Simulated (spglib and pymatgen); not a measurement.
Space group I4/mmm (No. 139); a = b = 4.229 Å, c = 13.461 Å, α = β = γ = 90.00°

| atom | site | symmetry | x | y | z |
|---|---|---|---|---|---|
| Rb | 4e | 4mm | 0.0000 | 0.0000 | 0.3564 |
| Fe | 2a | 4/mmm | 0.0000 | 0.0000 | 0.0000 |
| F | 4e | 4mm | 0.0000 | 0.0000 | 0.1487 |
| F | 4c | mmm. | 0.0000 | 0.5000 | 0.0000 |

Problem. List all atoms of the conventional cell.

Solution. 14 atoms, in fractional coordinates:

```tsv
atom	x	y	z
Rb	0.0000	0.0000	0.3564
Rb	0.0000	0.0000	0.6436
Rb	0.5000	0.5000	0.1436
Rb	0.5000	0.5000	0.8564
Fe	0.0000	0.0000	0.0000
Fe	0.5000	0.5000	0.5000
F	0.0000	0.0000	0.1487
F	0.0000	0.0000	0.8513
F	0.5000	0.5000	0.3513
F	0.5000	0.5000	0.6487
F	0.0000	0.5000	0.0000
F	0.0000	0.5000	0.5000
F	0.5000	0.0000	0.0000
F	0.5000	0.0000	0.5000
```

Structure: Materials Project mp-1206640, relaxed with DFT. Analysis: spglib and pymatgen, 0.01 Å.
